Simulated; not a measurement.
# Se on Pt(100): change of the work function, part 4 of 4

How does Se on the hollow site change the work function of Pt(100) as the layer fills?

Plane-wave DFT, PBE, built-in PAW.

So far, work function, upper face (eV): step 2 (the clean slab) 5.66; step 3 (37 atoms, coverage 0.111 ML, cell 3x3) 5.32; step 4 (17 atoms, coverage 0.25 ML, cell 2x2) 4.92.

**5. The covered slab, k-mesh 6×6×1, coverage 0.5 ML (continued)**

The steps of the relaxation:

```csv
step,energy less that of the first step (eV),largest force component (eV/Å)
1,0.0000,1.7307
2,-0.5406,0.8541
3,-0.6141,0.0179
```

Forces are held to the 16 operations that the run works with; a distortion that breaks them can't arise in this run.

The atoms that moved most (Å):

```csv
atom,dx,dy,dz,length
Pt4,0.000,0.000,0.132,0.132
Pt8,0.000,0.000,0.132,0.132
Pt16,0.000,0.000,0.132,0.132
Pt12,0.000,0.000,0.132,0.132
Pt3,0.000,0.000,0.092,0.092
Pt15,0.000,0.000,0.092,0.092
Se18,0.000,0.000,-0.081,0.081
Se17,0.000,0.000,-0.081,0.081
```

The relaxed structure:

```
Pt Se
1.0
     5.54372    0.00000    0.00000
     0.00000    5.54372    0.00000
     0.00000    0.00000   25.70233
Pt Se
16 2
Direct
  0.25000 0.25000 0.35016
  0.00000 0.00000 0.42642
  0.25000 0.25000 0.50801
  0.00000 0.00000 0.58635
  0.25000 0.75000 0.35016
  0.00000 0.50000 0.42642
  0.25000 0.75000 0.50237
  0.00000 0.50000 0.58635
  0.75000 0.25000 0.35016
  0.50000 0.00000 0.42642
  0.75000 0.25000 0.50237
  0.50000 0.00000 0.58635
  0.75000 0.75000 0.35016
  0.50000 0.50000 0.42642
  0.75000 0.75000 0.50801
  0.50000 0.50000 0.58635
  0.25000 0.25000 0.64670
  0.75000 0.75000 0.64670
```

The relaxation took 3 steps and lowered the energy by 0.61 eV; the largest force on the free atoms ends at 0.018 eV/Å.

The covered face has 4.23 eV, -1.42 eV against the clean one; the bare back face has moved by +0.05 eV, a measure of how thin the slab is.

**6. Adsorbate added, k-mesh 12×12×1, coverage 1 ML**

System of this step: Se/Pt(100). The cell holds 5 atoms: 4 Pt and 1 Se. Its edges and angles: a = 2.772 Å, b = 2.772 Å, c = 25.702 Å, α = 90.0°, β = 90.0°, γ = 90.0°. Vacuum lies along c.

Another coverage, to see how the dipoles act on each other as their distance changes.

input.yaml reads:

```yaml
crystal:
  lattice:
    - [2.7718585823, 0.0, 0.0]
    - [0.0, 2.7718585823, 0.0]
    - [0.0, 0.0, 25.7023289771]
  atoms:
    - { symbol: Pt, position: [0.5, 0.5, 0.3501628202] }
    - { symbol: Pt, position: [0.0, 0.0, 0.426420501] }
    - { symbol: Pt, position: [0.5, 0.5, 0.5044312626] }
    - { symbol: Pt, position: [0.0, 0.0, 0.581211683] }
    - { symbol: Se, position: [0.5, 0.5, 0.6498371798] }
kpoints:
  mp_grid: { grid: [12, 12, 1] }
hamiltonian:
  xc: pbe
scf:
  occupations: { method: fermi_dirac, width: 0.1 }
  convergence: { dr2_threshold: 1.0e-08 }
efield:
  axis: 3
  dipole_correction: true
  ramp_position: 0.97
  ramp_width: 0.06
relax:
  f_tol: 0.02
  max_steps: 60
  constraints: [{ sites: [0, 1] }]
output:
  write_potential: true
  write_density: true
  volumetric_format: npy
```

Command:

```bash
dft run input.yaml --threads 4 --pin off --max-ram 16384MiB --backend cpu --events-out ev --progress --plain --runs-dir out
```

Numbers of over 12 decimals in the logs are rounded to 6 here.

The log of the run:

```text
[...]
Crystal: 5 atoms, lattice volume = 197.476 Å³
Basis set: ecut = 420 eV, 3921 PW (Γ), exchange–correlation on 40×40×360 points (8 copies of the dense FFT grid, shifted against one another)
Bands: 53, of which v1, the nominal top of the filled ones, is band 44 counted from 1 (43 counted from 0)
Symmetry: 8 space group operations
[...]
--- Relaxed structure (4 steps of the walk, 4 accepted, 0 SCFs on fresh bases) ---
  F+E_penalty+E_count = -55559.74865641 eV   max|allowed force component| = 1.046e-2 eV/Å
  atoms:
    - { symbol: Pt, position: [0.5, 0.5, 0.350163] }
    - { symbol: Pt, position: [0.0, 0.0, 0.426421] }
    - { symbol: Pt, position: [0.5, 0.5, 0.505151] }
    - { symbol: Pt, position: [0, 0.0, 0.584925] }
    - { symbol: Se, position: [0.5, 0.5, 0.663270] }
[key lines of the parts left out:]
SCF converged after 9 iterations
Free energy (F): -55559.748656 eV
Fermi energy:    5.314248 eV
Dipole field:    D = 0.052499 V/Å  (p = 0.057293 e·Å, saw-weighted, corrected)
Work function:   Φ+ = 4.3562 eV   Φ− = 5.7055 eV
```

Elapsed: 31 s, on 4 threads of Arm Neoverse V1, shared host; peak memory 0.63 GiB.

Step by step:

```csv
step,energy less that of the first step (eV),largest force component (eV/Å)
1,0.0000,1.2324
2,-0.1304,0.5372
3,-0.1651,0.1549
4,-0.1674,0.0105
```

Forces are held to the 8 operations that the run works with; a distortion that breaks them can't arise in this run.

The atoms that moved most (Å):

```csv
atom,dx,dy,dz,length
Se5,0.000,0.000,0.345,0.345
Pt4,0.000,0.000,0.095,0.095
Pt3,0.000,0.000,0.018,0.018
```

Final coordinates:

```xyz
5
Lattice="2.7719 0.0000 0.0000 0.0000 2.7719 0.0000 0.0000 0.0000 25.7023" Properties=species:S:1:pos:R:3
Pt    1.3859    1.3859    9.0000
Pt    0.0000    0.0000   10.9600
Pt    1.3859    1.3859   12.9836
Pt    0.0000    0.0000   15.0339
Se    1.3859    1.3859   17.0476
```

The relaxation took 4 steps and lowered the energy by 0.17 eV; the largest force on the free atoms ends at 0.010 eV/Å.

The covered face has 4.36 eV, -1.30 eV against the clean one; the bare back face has moved by +0.05 eV, a measure of how thin the slab is.

**7. Work function against coverage**

This step: plane-wave DFT, PBE, built-in PAW; work function against coverage.

The runs are now put side by side.

This step gave:

| Item | Value |
| --- | --- |
| work function of the clean face | 5.655 eV |
| largest change of the work function | -1.425 eV |

Work function of the covered face against coverage:

```csv
coverage (adsorbates/nm²),work function of the covered face (eV)
0.00,5.66
1.45,5.32
3.25,4.92
6.51,4.23
13.02,4.36
```

The dipole per adsorbate comes from the change of the cell's dipole. Coverage, by row:

```csv
coverage (1/nm²),coverage (ML),work function (eV),change (eV),"dipole per adsorbate, positive end outwards (debye)",mean height of the added atoms over the highest substrate atom (Å)
1.446,0.1111,5.32,-0.3351,0.636,1.442
3.254,0.25,4.916,-0.7397,0.623,1.476
6.508,0.5,4.23,-1.425,0.601,1.551
13.02,1,4.356,-1.299,0.276,2.014
```

**8. Outcome**

```
work function of the clean face                        : 5.66 eV
work function at 0.11 ML                               : 5.32 eV
work function at 0.25 ML                               : 4.92 eV
work function at 0.5 ML                                : 4.23 eV
work function at 1 ML                                  : 4.36 eV
dipole per adsorbate at 0.11 ML, positive end outwards : 0.64 D
```

Se lowers the work function of Pt(100) at the lowest coverage, by 0.34 eV: the adsorbate layer has its positive end outwards. The dipole per adsorbate falls from 0.64 to 0.28 D as the layer fills. Neighbouring dipoles depolarise each other, and heights and bonding change with coverage too. The work function passes a minimum near 0.5 ML among the coverages run and rises again. An electronegative adsorbate that lowers the work function shows that charge transfer alone doesn't fix the sign: the pushed-back electron tail of the metal and the adsorbate's own polarisation count too. At the highest coverage the adsorbates are pressed to about 2.8 Å, closer than unbonded atoms of this kind usually come, so a real layer may not reach it. The slab has 4 layers, at the tabulated experimental lattice constant, one starting site was run, and quantum-size effects of a slab this thin can reach one or two tenths of an eV.

[Logs are printed without paths, hosts, clocks, repeated set-up lines and the standing remarks that a program may print on its own settings, such as how far it seeks lower states.]

[Hosts, paths, dates, database ids (printed as entryN), source tags and the programs' standing remarks are cut or masked in the printed files.]

[Maps of the electrostatic potential energy from the program leave out the sawtooth potential of an applied field or a dipole correction, so their vacuum need not be flat; planar profiles and work functions include it.]
